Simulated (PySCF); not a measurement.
Computed shifts of a molecule C2H5FO2Si, PBE/pcSseg-1 (PySCF), GIAO, gas phase, atoms alike by connectivity averaged where their shifts nearly agree, in ppm (number of nuclei): ¹³C: 164.7 (1), 1.9 (1). ²⁹Si: 11.9 (1). ¹⁹F: -198.5 (1). ¹H: 8.19 (1), 5.96 (1), 0.93 (3). References: ¹³C against TMS (σ = 182.0 ppm); ²⁹Si against TMS (σ = 335.4 ppm); ¹⁹F against CFCl3 (σ = 133.6 ppm); ¹⁷O against H2O (σ = 334.3 ppm); ¹H against TMS (σ = 31.49 ppm), references at their B3LYP-D3(BJ)/def2-TZVP geometries, non-relativistic. Geometry: B3LYP-D3(BJ)/def2-SVP. One conformer was computed; it need not be the lowest.

Q: Which structure fits?
A) O=C[Si@@H](F)CO
B) O=C[C@@H](F)[SiH2]O
C) F[SiH2]C1OCO1
D) C[Si@H](F)OC=O

A: D, C[Si@H](F)OC=O
